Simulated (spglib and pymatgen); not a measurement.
Space group Pnma (No. 62); a = 6.959 Å, b = 4.457 Å, c = 7.672 Å, α = 90.00°, β = 90.00°, γ = 90.00°

```csv
atom,site,symmetry,x,y,z
Y,4c,.m.,0.0284,0.2500,0.3172
Al,4c,.m.,0.1487,0.2500,0.9344
Pd,4c,.m.,0.2222,0.7500,0.1136
```

Problem. Expand the sites to the full conventional cell.

Solution. 12 atoms, in fractional coordinates:

| atom | x | y | z |
|---|---|---|---|
| Y | 0.0284 | 0.2500 | 0.3172 |
| Y | 0.4716 | 0.7500 | 0.8172 |
| Y | 0.5284 | 0.2500 | 0.1828 |
| Y | 0.9716 | 0.7500 | 0.6828 |
| Al | 0.1487 | 0.2500 | 0.9344 |
| Al | 0.3513 | 0.7500 | 0.4344 |
| Al | 0.6487 | 0.2500 | 0.5656 |
| Al | 0.8513 | 0.7500 | 0.0656 |
| Pd | 0.2222 | 0.7500 | 0.1136 |
| Pd | 0.2778 | 0.2500 | 0.6136 |
| Pd | 0.7222 | 0.7500 | 0.3864 |
| Pd | 0.7778 | 0.2500 | 0.8864 |

Coordinates from mp-1095464 of the Materials Project (computed, not measured). Analysis: spglib and pymatgen, 0.01 Å.
